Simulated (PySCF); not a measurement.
Gas-phase reaction: GaH + 3 O + H2 → Ga(OH)3

Energies from PySCF, thermal terms from the rigid-rotor harmonic-oscillator model, ideal gas at 1 bar. † marks an energy on the PBE0/def2-TZVP geometry and frequencies; other levels use their own. MP2 and CCSD(T) freeze the core. 6-31G* has spherical d functions here. Open shells (unrestricted): O (multiplicity 3); the rest are closed-shell singlets. Spin-orbit splitting is ignored; it lowers the true energy and changes the entropy of O. B3LYP is the form with VWN-RPA correlation. Ga: all electrons, no relativistic terms. GaH, Ga(OH)3: computed as isolated molecules; such fragments, hydroxides, amides, oligomers or adducts are transient or little studied in the gas. MP2 isn't extrapolated to the basis-set limit. CCSD(T) isn't extrapolated to the basis-set limit.

```json
[
 {"level": "B3LYP/def2-TZVP†", "ΔH°(298 K), kJ": "[?]"},
 {"level": "CCSD(T)/def2-SVP†", "ΔH°(298 K), kJ": "-1549"},
 {"level": "HF/6-31G*", "ΔH°(298 K), kJ": "[?]"},
 {"level": "HF/def2-TZVP†", "ΔH°(298 K), kJ": "-1009"},
 {"level": "M06-2X/def2-TZVP†", "ΔH°(298 K), kJ": "[?]"},
 {"level": "MP2/def2-SVP†", "ΔH°(298 K), kJ": "-1679"},
 {"level": "PBE/def2-SVP", "ΔH°(298 K), kJ": "[?]"},
 {"level": "PBE/def2-TZVP†", "ΔH°(298 K), kJ": "-1740"},
 {"level": "PBE0/def2-QZVP†", "ΔH°(298 K), kJ": "-1673"}
]
```

Question: What belongs in the gaps?

Answer: 
- B3LYP/def2-TZVP†, ΔH°(298 K), kJ: -1618
- HF/6-31G*, ΔH°(298 K), kJ: -920
- M06-2X/def2-TZVP†, ΔH°(298 K), kJ: -1714
- PBE/def2-SVP, ΔH°(298 K), kJ: -1748
